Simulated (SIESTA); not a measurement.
Several settings converged on Sn (R-3m, 2 atoms in the cell)

```
CELL_PARAMETERS angstrom
      0.00000     3.25423     3.25423
      3.25423     0.00000     3.25423
      3.25423     3.25423     0.00000
ATOMIC_POSITIONS crystal
  Sn 0.00443 0.00443 0.00443
  Sn 0.25000 0.25000 0.25000
```

Base method: SIESTA with GGA PBE, numerical atomic orbitals DZP, PseudoDojo PBE standard norm-conserving potentials (rewritten from UPF to PSML).

Base settings: XC.functional = GGA; XC.authors = PBE; potentials = PseudoDojo PBE standard; PAO.BasisSize = DZP; PAO.EnergyShift = 0.01 Ry; MeshCutoff = 350 Ry; kgrid.MonkhorstPack = 3 3 3; OccupationFunction = FD; ElectronicTemperature = 232.09 K; MaxSCFIterations = 150.

Core times come from one kind of shared machine, to one figure; runs under 30 s give none.

**The cutoff of the real-space grid**

The second cell is the first with its lattice scaled by 0.98.

The mesh stays at the base's, so the ladder's end is converged at best in this setting alone.

Only quantities that move along the ladder and can be compared are tabulated.

```tsv
MeshCutoff	free energy less the last step's (meV/atom)	energy of the compressed cell less the first (meV/atom)	pressure (GPa)
175 Ry (176 Ry used)	-51.93	82.66	5.18
193 Ry (200 Ry used)	-36.21	81.14	5.05
210 Ry (254 Ry used)	-18.63	79.38	4.92
280 Ry (313 Ry used)	-10.21	78.60	4.85
420 Ry (451 Ry used)	-3.44	77.90	4.79
473 Ry (489 Ry used)	-2.63	77.79	4.79
612 Ry (705 Ry used)	-0.69	77.61	4.77
840 Ry (1015 Ry used)	0.00	77.54	4.77
```

Coarsest MeshCutoff that holds the energy of the compressed cell less the first within 0.2 meV/atom of the last step, with all finer ones: 612 Ry (705 Ry used); the step before is off by 0.25 meV/atom.

Coarsest MeshCutoff that holds the pressure within 0.1 GPa of the last step, with all finer ones: 280 Ry (313 Ry used); the step before is off by 0.15 GPa.

Coarsest MeshCutoff that holds the free energy within 5 meV/atom of the last step, with all finer ones: 420 Ry (451 Ry used); the step before is off by 10 meV/atom.

The energy difference between the two cells stays within 1 meV/atom of the last step's from 420 Ry on, the total only from 612 Ry on: much of the error is common to both cells and cancels.

**The cutoff for other potential files**

Level: DFT, GGA PBE, numerical atomic orbitals DZP, PseudoDojo PBE stringent norm-conserving potentials (rewritten from UPF to PSML).

In this ladder: pseudopotentials = PseudoDojo PBE stringent.

The second cell is the first with its lattice scaled by 0.98.

The mesh stays at the base's, so the ladder's end is converged at best in this setting alone.

Only quantities that move along the ladder and can be compared are tabulated.

| MeshCutoff | free energy less the last step's (meV/atom) | energy of the compressed cell less the first (meV/atom) | pressure (GPa) | largest difference of a force vector from the last step's (eV/Å) |
|---|---|---|---|---|
| 158 Ry (176 Ry used) | -30.31 | 32.41 | 1.98 | 0.016 |
| 193 Ry (200 Ry used) | -21.03 | 31.96 | 1.90 | 0.011 |
| 245 Ry (254 Ry used) | -10.20 | 30.59 | 1.88 | 0.004 |
| 298 Ry (313 Ry used) | -5.14 | 29.78 | 1.77 | 0.003 |
| 420 Ry (451 Ry used) | -1.44 | 29.36 | 1.72 | 0.003 |
| 525 Ry (571 Ry used) | -0.46 | 29.34 | 1.75 | 0.007 |
| 700 Ry (705 Ry used) | 0.00 | 29.28 | 1.74 | 0.000 |

Coarsest MeshCutoff that holds the forces within 0.01 eV/Å: not settled: the last two steps still differ by 0.007 eV/Å, over half the tolerance, so the ladder does not show it.

Coarsest MeshCutoff that holds the energy of the compressed cell less the first within 2 meV/atom of the last step, with all finer ones: 245 Ry (254 Ry used); the step before is off by 2.7 meV/atom.

Coarsest MeshCutoff that holds the free energy within 1 meV/atom of the last step, with all finer ones: 525 Ry (571 Ry used); the step before is off by 1.4 meV/atom.

The energy difference between the two cells stays within 1 meV/atom of the last step's from 298 Ry on, the total only from 525 Ry on: much of the error is common to both cells and cancels.

**The relaxed cell against the cutoff**

On Sn (Fd-3m, 2 atoms in the cell): atoms on their sites.

In this ladder: MD.TypeOfRun = Broyden; MD.Steps = 40; MD.MaxForceTol = 0.02 eV/Ang; MD.VariableCell = true; MD.MaxStressTol = 0.05 GPa.

The mesh stays at the base's, so the ladder's end is converged at best in this setting alone.

Only quantities that move along the ladder and can be compared are tabulated.

```tsv
MeshCutoff	relaxed volume (Å³/atom)	relaxation steps	core time / last (rough)
175 Ry (182 Ry used)	39.864	16	0.3
210 Ry (221 Ry used)	39.552	20	0.6
245 Ry (274 Ry used)	39.482	12	0.4
350 Ry (412 Ry used)	39.499	14	0.8
420 Ry (446 Ry used)	39.492	14	0.8
525 Ry (644 Ry used)	39.478	18	2
700 Ry (733 Ry used)	39.417	11	1
```

Coarsest MeshCutoff that holds the relaxed volume within 0.197 Å³/atom of the last step, with all finer ones: 210 Ry (221 Ry used); the step before is off by 0.45 Å³/atom.

At the lowest cutoff the cell relaxes to a volume 1.1 % larger than at the highest.

On the base run: the starting cell has typed, rounded lattice constants, without a prior relaxation at this level. Its lattice was rescaled by up to half a per cent. One atom was moved a little off its site on purpose. Values carry the incompleteness of an atom-centred basis. Without a gap this mesh is coarse (it stands for a supercell whose shortest vector is 14 Å).

Left out of this page: 6 runs of the series outside the window shown, repeating another row's setting, or not comparable.
